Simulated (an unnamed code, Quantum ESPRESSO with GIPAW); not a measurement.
# From a field gradient to a quadrupolar line: 87Sr in Sr4S3O

A plane-wave PAW calculation (PBEsol, the unnamed code) gives this electric field gradient, in 10²¹ V/m² and Cartesian axes, at one Sr site of Sr4S3O (atom 1; SrO2S4; site symmetry 4/mmm):

```
     -1.6681        0.0000        0.0000
      0.0000        3.3362        0.0000
      0.0000        0.0000       -1.6681
```

87Sr has spin 9/2, Q = 0.305 barn and |γ|/2π = 1.8511 MHz/T. The cell is the Pm-3m form of a database entry, atoms relaxed, static and at 0 K. 

**Task.** Find C_Q, η_Q and ν_Q, and the shift and width of the central transition under fast MAS at 16.4 T and 20 T.

1. The tensor is symmetric and traceless. Its eigenvalues, ordered by size, are V_xx = -1.6681, V_yy = -1.6681 and V_zz = 3.3362.

2. η_Q = (V_xx − V_yy)/V_zz = 0.000.

3. C_Q = eQV_zz/h. One unit of 10²¹ V/m² with one barn gives 24.18 MHz, so C_Q = 24.18 × 0.305 × 3.3362 = 24.604 MHz. A spectrum shows its size, not its sign.

4. ν_Q = 3C_Q/[2I(2I−1)] = 1.025 MHz in size, and P_Q = |C_Q|√(1 + η²/3) = 24.604 MHz.

5. The resonances lie at ν0 = 30.36 and 37.02 MHz, so ν_Q/ν0 is 0.034 at most and second order holds. The centre of gravity moves by δ_Q = −(3/40)(P_Q/ν0)² F × 10⁶ ppm, with F = [I(I+1) − 3/4]/[I²(2I−1)²] = 0.01852: -912 ppm at 16.4 T and -613 ppm at 20 T.

6. Summing the second-order term over orientations gives a full width of 1955 ppm (59 kHz) and 1314 ppm (49 kHz). In ppm both fall as 1/B²: (16.4/20)² = 0.672. The spinning rate must pass the static width for this shape to show cleanly.

Measured cost of this study's runs, whether or not they are used above (Sr4S3O, 8 atoms), on shared hosts:

| program | run | level | k-mesh | cutoff | hardware | wall time |
| --- | --- | --- | --- | --- | --- | --- |
| unnamed code | SCF and fields at the nuclei | PBEsol | 5×5×5 | 420 eV | 4 threads of Arm Neoverse V2 | 2.1 s |

Each time is that of one step. Some steps read the files of earlier runs, which need not all be listed here.

[Banner, clock, file and message-heading lines were taken out of the pw.x and gipaw.x logs.]

[Logs are printed without paths, hosts, clocks, repeated set-up lines and the standing remarks that a program may print on its own settings, such as how far it seeks lower states.]

[Hosts, paths, dates, database ids (printed as entryN), source tags and the programs' standing remarks are cut or masked in the printed files.]

[This study's Quantum ESPRESSO runs used a patched development version (8.0dev).]
